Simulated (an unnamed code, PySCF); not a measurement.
BeH₄OSeSi, SMILES [SiH3][O][Be][SeH]. Atoms are numbered in the order given.

```xyz
8

Be    -0.0374    -0.0398    -0.0807
Se     0.5734     0.8702     1.6304
H      1.8152     0.0776     1.6231
O     -0.4818    -0.6594    -1.2699
Si    -0.9907    -1.3859    -2.6644
H     -2.4411    -1.7232    -2.5593
H     -0.2119    -2.6391    -2.8924
H     -0.7851    -0.4655    -3.8217
```
Charge 0, spin multiplicity 1.

Geometry: PBE0-D3(BJ)/def2-SVP. The structure was generated by enumeration; whether it is a known compound was not checked. The values are those of a single conformer.

Vertical ionisation energy (IE) and electron affinity (EA) in eV. Rows of orbital energies are one-electron estimates. Where ΔSCF, EOM or ADC give a negative EA the extra electron is unbound and the value depends on the basis.

| level | IE | EA |
|---|---|---|
| −ε(HOMO), −ε(LUMO), PBE0/def2-TZVPD (PySCF) | 7.22 | 0.75 |
| −ε(HOMO), −ε(LUMO), PBE/def2-TZVPD (PySCF) | … | … |
| ΔSCF, CAM-B3LYP/def2-SVPD (unnamed code), final states of multiplicity 2 and 2 | 9.54 | -0.68 |
| ΔSCF, PBE/def2-SVPD (unnamed code), final states of multiplicity 2 and 2 | 9.10 | -0.41 |

**Question.** What belongs in the gaps? (Estimate from the structure and the level; the computed values follow.)

**Answer.** 
- −ε(HOMO), −ε(LUMO), PBE/def2-TZVPD (PySCF), IE: 6.09
- −ε(HOMO), −ε(LUMO), PBE/def2-TZVPD (PySCF), EA: 1.45

**Question.** What vertical singlet–triplet gap does ΔSCF give with CAM-B3LYP/def2-SVPD (unnamed code) and with PBE/def2-SVPD (unnamed code)? (Estimate from the structure and the level; the computed values follow.)

**Answer.** 5.00 and 4.74 eV (triplet above singlet where positive).
